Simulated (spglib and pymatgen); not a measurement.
Ce(GePt)2 in P4/nmm

Space group P4/nmm, origin choice 1 (No. 129); a = b = 4.396 Å, c = 9.900 Å, α = β = γ = 90.00°

```csv
atom,site,symmetry,x,y,z
Ce,2c,4mm,0.0000,0.5000,0.2545
Ge,2b,-4m2,0.5000,0.5000,0.5000
Ge,2c,4mm,0.5000,0.0000,0.1289
Pt,2a,-4m2,0.0000,0.0000,0.0000
Pt,2c,4mm,0.5000,0.0000,0.3777
```

The cell is strained by +2 % along [010]; perpendicular directions and fractional coordinates are kept.

Give the symmetry of the changed crystal and its independent sites.

Orthorhombic, point group mmm (order 8, from 16), Pearson symbol oP10. (No energy is implied.) Sites in one of the equivalent settings:

Space group Pmmn, origin choice 1 (No. 59); a = 4.396 Å, b = 4.484 Å, c = 9.900 Å, α = 90.00°, β = 90.00°, γ = 90.00°

```json
[
 {"atom": "Ce", "site": "2b", "symmetry": "mm2", "x": "0.0000", "y": "0.5000", "z": "0.2545"},
 {"atom": "Ge", "site": "2a", "symmetry": "mm2", "x": "0.5000", "y": "0.5000", "z": "0.5000"},
 {"atom": "Ge", "site": "2b", "symmetry": "mm2", "x": "0.5000", "y": "0.0000", "z": "0.1289"},
 {"atom": "Pt", "site": "2a", "symmetry": "mm2", "x": "0.0000", "y": "0.0000", "z": "0.0000"},
 {"atom": "Pt", "site": "2b", "symmetry": "mm2", "x": "0.5000", "y": "0.0000", "z": "0.3777"}
]
```

Coordinates from mp-20400 of the Materials Project (computed, not measured). (spglib and pymatgen; tolerance 0.01 Å.)
